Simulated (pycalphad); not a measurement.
All values are pycalphad results on the COST 507 light-alloy database (1999) (1 atm), not direct measurements. These are 1990s assessments: newer ones move some temperatures and phases. Amounts are mole fractions of atoms. Diffusion is slow at the low end, where real alloys seldom reach equilibrium.

Q: Give the equilibrium state of Cu-1.892Mg (wt.%) at 952 °C.

A: 
```
T = 1225.00 K, P = 101325 Pa, N = 1 mol of atoms
G = -64565 J/mol, H = 29312 J/mol, S = 76.63 J/(mol K)  (SER reference)
chemical potentials (J/mol): Cu -61808, Mg -119252
phase             fraction      x(Cu)      x(Mg)
FCC_A1              0.5614     0.9864     0.0136
LIQUID              0.4386     0.9079     0.0921
```

Q: Give the equilibrium state of Cu-1.892Mg (wt.%) at 302 °C.

A: 
```
T = 575.00 K, P = 101325 Pa, N = 1 mol of atoms
G = -23349 J/mol, H = 5798 J/mol, S = 50.69 J/(mol K)  (SER reference)
chemical potentials (J/mol): Cu -21717, Mg -55703
phase             fraction      x(Cu)      x(Mg)
FCC_A1              0.9139     0.9786     0.0214
LAVES_C15           0.0861     0.6702     0.3298
```

Database names, with the compositions (at.%) that they take in these runs: LAVES_C15: Cu 67 Mg 32. FCC_A1 is fcc.
